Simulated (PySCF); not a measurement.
Gas-phase reaction: 3 SiOF2 → Si3O3 + 3 F2

Method: PySCF energies plus ideal-gas RRHO corrections (1 bar). † marks an energy on the PBE0/def2-TZVP geometry and frequencies. MP2 and CCSD(T) freeze the core. All species are closed-shell singlets. SiOF2, Si3O3: computed as isolated molecules; such fragments, hydroxides, amides, oligomers or adducts are transient or little studied in the gas. MP2 isn't extrapolated to the basis-set limit. CCSD(T) isn't extrapolated to the basis-set limit.

MP2/def2-SVP† gives ΔH°(298 K) = 1910 kJ.

Task: What do BLYP/def2-TZVP†, ωB97M-V/def2-TZVP†, CCSD(T)/def2-TZVPP† give?

Result: BLYP/def2-TZVP†: 1831 kJ; ωB97M-V/def2-TZVP†: 1876 kJ; CCSD(T)/def2-TZVPP†: 1911 kJ. For scale, ΔH°(298 K) is 1910 kJ at this level, 1876 kJ at ωB97M-V/def2-TZVP†, and runs from 1697 to 2067 kJ over the 20 levels computed.
